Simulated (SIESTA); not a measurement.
A self-consistent single point of Cr (P-1, 2 atoms in the cell) with SIESTA.

Computed with GGA PBE, numerical atomic orbitals TZP, PseudoDojo PBE standard norm-conserving potentials (rewritten from UPF to PSML) (SIESTA).

The change in words: atoms moved at random. Reference geometry:
```yaml
crystal:
  lattice:
    - [2.88000, 0.00000, 0.00000]
    - [0.00000, 2.88000, 0.00000]
    - [0.00000, 0.00000, 2.88000]
  atoms:
    - { symbol: Cr, position: [0.00000, 0.00000, 0.00000], spin: 1.5 }
    - { symbol: Cr, position: [0.50000, 0.50000, 0.50000], spin: -1.5 }
```
(The spins are starting values, not results.)

Reference input (self-consistent single point, DFT, GGA PBE, numerical atomic orbitals TZP, PseudoDojo PBE standard norm-conserving potentials (rewritten from UPF to PSML)): XC.functional = GGA; XC.authors = PBE; potentials = PseudoDojo PBE standard; PAO.BasisSize = TZP; PAO.EnergyShift = 0.01 Ry; MeshCutoff = 400 Ry; kgrid.MonkhorstPack = 9 9 9; OccupationFunction = MP; OccupationMPOrder = 0; ElectronicTemperature = 200 meV; Spin = polarized; DM.InitSpin = [1 +1.50, 2 -1.50]. This run's input differs from it in these lines:

```diff
@@ -17,4 +17,4 @@
 %block AtomicCoordinatesAndAtomicSpecies
-     0.000000000    0.000000000    0.000000000  1
-     2.721205619    2.721205619    2.721205619  1
+     0.054021374   -0.087127562   -0.001458566  1
+     2.667184246    2.808333181    2.722664186  1
 %endblock AtomicCoordinatesAndAtomicSpecies
```

Output, abridged:

```
        iscf     Eharris(eV)        E_KS(eV)     FreeEng(eV)     dDmax    Ef(eV) dHmax(eV)
   scf:    1    -4794.044501    -4830.242184    -4830.258953  0.519583  0.244638 15.334600
     spin moment: {S} , |S| = {        0.0        0.0    0.00000 }     0.00000
   scf:    2    -4839.531365    -4835.067266    -4835.084954  0.174035 -0.603507 11.808100
     spin moment: {S} , |S| = {        0.0        0.0    0.00000 }     0.00000
   scf:    3    -4844.075923    -4842.219372    -4842.237056  0.358698 -3.451841  1.072507
     spin moment: {S} , |S| = {        0.0        0.0    0.00000 }     0.00000
   [... lines left out ...]
     spin moment: {S} , |S| = {        0.0        0.0    0.00000 }     0.00000
   scf:   16    -4842.324538    -4842.324434    -4842.339126  0.000901 -3.307521  0.001099
     spin moment: {S} , |S| = {        0.0        0.0    0.00000 }     0.00000
   scf:   17    -4842.324421    -4842.324427    -4842.339127  0.000211 -3.307810  0.000859
     spin moment: {S} , |S| = {        0.0        0.0    0.00000 }     0.00000
   scf:   18    -4842.324425    -4842.324426    -4842.339127  0.000048 -3.308069  0.000487
     spin moment: {S} , |S| = {        0.0        0.0   -0.00000 }    -0.00000
SCF Convergence by DM+H criterion
max |DM_out - DM_in|         :     0.0000483029
max |H_out - H_in|      (eV) :     0.0004867119
SCF cycle converged after 18 iterations

Using DM_out to compute the final energy and forces

siesta: E_KS(eV) =            -4842.3244

siesta: E_KS - E_eggbox =     -4842.3244

siesta: Atomic forces (eV/Ang):
     1   -0.350875    0.590141    0.009638
     2    0.350875   -0.590141   -0.009638
   Tot   -0.000000   -0.000000   -0.000000
   Max    0.590141
   Res    0.396431    sqrt( Sum f_i^2 / 3N )
   Max    0.590141    constrained

Stress tensor Voigt[x,y,z,yz,xz,xy] (kbar):       21.21       24.01       22.36        0.02       -0.06       -0.22
(Free)E + p*V (eV/cell)    -4842.6750
Target enthalpy (eV/cell)    -4842.3391

siesta: Program's energy decomposition (eV):
siesta: FreeEng =     -4842.339127

   [... lines left out ...]
siesta: Cell volume =         23.887872 Ang**3
siesta:         -22.52554705        -12.84688964  kBar
   [... lines left out ...]
              0.197   0.198   0.656   0.657   0.434   0.659   0.435  -0.024

             -0.024  -0.016  -0.025  -0.016   0.112   0.113   0.072   0.113

              0.073

mulliken: Qtot =       14.000

Mulliken Atomic Populations:
Atom #   charge [q] valence [e]      Sz [e]  Species
     1     0.000009   13.999991    1.781703  Cr
     2    -0.000009   14.000009   -1.781703  Cr
 Total     0.000000               -0.000000
```

The run converged in 18 iterations. Against the reference run the free energy rises by 18.6 meV/atom, the pressure goes from -2.86 to -2.25 GPa and the largest force goes from 0.000 to 0.687 eV/Å.

The starting cell has typed, rounded lattice constants, without a prior relaxation at this level. For this run, on top of that: atoms moved at random. The magnetic order is the one reached from the typed start; others were not searched systematically. Values carry the incompleteness of an atom-centred basis.

Cost on one core of a shared machine: roughly 4 min.
